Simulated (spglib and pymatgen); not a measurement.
```
CELL_PARAMETERS angstrom
      8.36944     0.00000     0.00000
      0.00000     4.93413     0.00000
     -1.41746     0.00000     6.83318
ATOMIC_POSITIONS crystal
  K  0.50000 0.60150 0.25000
  K  0.50000 0.39850 0.75000
  V  0.82673 0.99750 0.12338
  V  0.17327 0.00250 0.87662
  V  0.17327 0.99750 0.37662
  V  0.82673 0.00250 0.62338
  Cr 0.00000 0.50000 0.50000
  Cr 0.00000 0.50000 0.00000
  O  0.79040 0.67763 0.01903
  O  0.20960 0.32237 0.98097
  O  0.20960 0.67763 0.48097
  O  0.79040 0.32237 0.51903
  O  0.35425 0.87068 0.88268
  O  0.64575 0.12932 0.11732
  O  0.64575 0.87068 0.61732
  O  0.35425 0.12932 0.38268
  O  0.11514 0.84141 0.11285
  O  0.88486 0.15859 0.88715
  O  0.88486 0.84141 0.38715
  O  0.11514 0.15859 0.61285
  O  0.00000 0.71629 0.75000
  O  0.00000 0.28371 0.25000
```

Problem. Compute the reciprocal basis b1, b2, b3 (a_i·b_j = 2π δ_ij).

Solution. rows in 1/Å:
```
0.7507  0.0000  0.1557
0.0000  1.2734  0.0000
0.0000  0.0000  0.9195
```

Zone volume 0.8790 Å⁻³.

Problem. How many irreducible k-points remain of a Γ-centred 4×6×4 mesh, with time reversal?

Solution. 40 of 96.

Structure: Materials Project mp-557215, relaxed with DFT. Worked out with spglib and pymatgen to 0.01 Å.
